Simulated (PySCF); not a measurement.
One ligand Y is varied and pulled off as a radical: Cd(OCH3)1–Y. All species are isolated molecules in the gas phase. One relaxed conformer stands for each flexible species; it need not be the lowest. Multiplicities are imposed; where one is given, others were not computed. Strings in code marks are SMILES.

Level of theory: PySCF with TPSSh-D3(BJ)/def2-TZVP // r2SCAN-D4/def2-SVP. All candidates: neutral, multiplicity 1. 

```
Item             Result
-------------  --------
LUMO           -2.24 eV
HOMO–LUMO gap   4.50 eV
HOMO           -6.75 eV
```

Q: Say which member has these values.
(A) [Cd(OCH3)(F)]
(B) [Cd(OCH3)2]
(C) [Cd(OCH3)(SH)]
(D) [Cd(OCH3)(CH3)]

A: A, [Cd(OCH3)(F)]. The others give [Cd(OCH3)(SH)]: -1.80 eV, 4.65 eV, -6.44 eV; [Cd(OCH3)(CH3)]: -0.85 eV, 5.10 eV, -5.96 eV; [Cd(OCH3)2]: -1.84 eV, 4.51 eV, -6.35 eV
